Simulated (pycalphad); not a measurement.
**Phase fractions of Al-67.9W (at.%)**

Computed with pycalphad from the COST 507 light-alloy database (1999), at 1 atm. No gas phase is included, though pure Al would boil below 2777 °C. The database dates from 1999; later assessments differ in places, in temperatures and in the compounds included. Phase fractions are per mole of atoms. Diffusion is slow at the low end, where real alloys seldom reach equilibrium.

```
T (°C)  liquid    bcc   AL2W   AL4W
------  ------  -----  -----  -----
2777     0.538  0.462      -      -
2627     0.494  0.506      -      -
2477     0.461  0.539      -      -
2327     0.434  0.566      -      -
2177     0.412  0.588      -      -
2027     0.392  0.608      -      -
1877     0.372  0.628      -      -
1727     0.350  0.650      -      -
1577         -  0.617  0.383      -
1427         -  0.643  0.357      -
1277         -  0.744      -  0.256
1127         -  0.715      -  0.285
977          -  0.693      -  0.307
827          -  0.674      -  0.326
677          -  0.658      -  0.342
527          -  0.643      -  0.357
377          -  0.629      -  0.371
227          -  0.617      -  0.383
```

Database names, with the compositions (at.%) that they take in these runs: AL2W: Al 67 W 33; AL4W: Al 80 W 20.
